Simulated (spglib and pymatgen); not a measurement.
Space group I4/mcm (No. 140); a = b = 6.304 Å, c = 5.451 Å, α = β = γ = 90.00°

| atom | site | symmetry | x | y | z |
|---|---|---|---|---|---|
| Co | 4a | 422 | 0.0000 | 0.0000 | 0.2500 |
| Sn | 8h | m.2m | 0.3334 | 0.1666 | 0.0000 |

In the conventional cell, repeated periodically, the Sn atom at (0.3334, 0.1666, 0.0000) of the first cell is replaced by Sc; no atom relaxes.

Question: What space group results, and how do the sites split?

Answer: Orthorhombic, point group mm2 (order 4, from 16), Pearson symbol oS24. (No energy is implied.) Sites in one of the equivalent settings:

Space group Amm2 (No. 38); a = 5.4505 Å, b = 8.9159 Å, c = 8.9159 Å, α = 90.00°, β = 90.00°, γ = 90.00°

```csv
atom,site,symmetry,x,y,z
Co,8f,1,0.2500,0.2500,0.2500
Sc,2a,mm2,0.0000,0.0000,0.8334
Sn,2b,mm2,0.5000,0.5000,0.1666
Sn,4e,m..,0.5000,0.3334,0.5000
Sn,4d,m..,0.0000,0.3334,0.0000
Sn,2b,mm2,0.5000,0.5000,0.8334
Sn,2a,mm2,0.0000,0.0000,0.1666
```

The structure is the DFT-relaxed one (GGA, GGA+U or r2SCAN) of Materials Project entry mp-20155. Worked out with spglib and pymatgen to 0.01 Å.
